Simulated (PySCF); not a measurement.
Gas-phase reaction: S + C₂H₆ → (CH₃)₂S

Energies from PySCF, thermal terms from the rigid-rotor harmonic-oscillator model, ideal gas at 1 bar. † marks an energy on the PBE0/def2-TZVP geometry and frequencies; other levels use their own. MP2 freezes the core. 6-31G* has spherical d functions here. Open shells (unrestricted): S (multiplicity 3, electronic degeneracy 9); the rest are closed-shell singlets. Spin-orbit splitting is ignored; it lowers the true energy and changes the entropy of S. B3LYP is the form with VWN-RPA correlation. MP2 isn't extrapolated to the basis-set limit; its ΔH°(298 K) is -182.6 kJ in def2-SVP and -230.1 kJ in def2-TZVPP. The harmonic model lacks anharmonicity and excited electronic states, which grow with temperature; levels with a mode under 35 cm⁻¹ are left out. Internal rotation in C₂H₆, (CH₃)₂S is treated as a harmonic vibration of one conformer, which makes the entropy rough.

```
level              ΔE electronic, kJ  ΔH°(298 K), kJ  ΔS°(298 K), J/K  ΔG°(1400 K), kJ
-----------------  -----------------  --------------  ---------------  ---------------
B3LYP/6-31G*                    -206            -206             -114              -51
B3LYP/def2-TZVP†                -216            -215             -115              -59
BLYP/def2-TZVP†                 -217            -217             -115              -60
HF/6-31G*                        -80             -78             -116               82
MP2/def2-SVP†                   -183            -183             -115              -26
PBE/def2-TZVP†                  -250            -250             -115              -93
PBE0/def2-QZVP†                 -237            -237             -115              -80
PBE0/def2-SVP†                  -220            -220             -115              -63
r2SCAN/def2-TZVP†               -239            -239             -115              -82
```
ΔH° is lowest at PBE/def2-TZVP† and highest at HF/6-31G*. No reference value is set beside these.
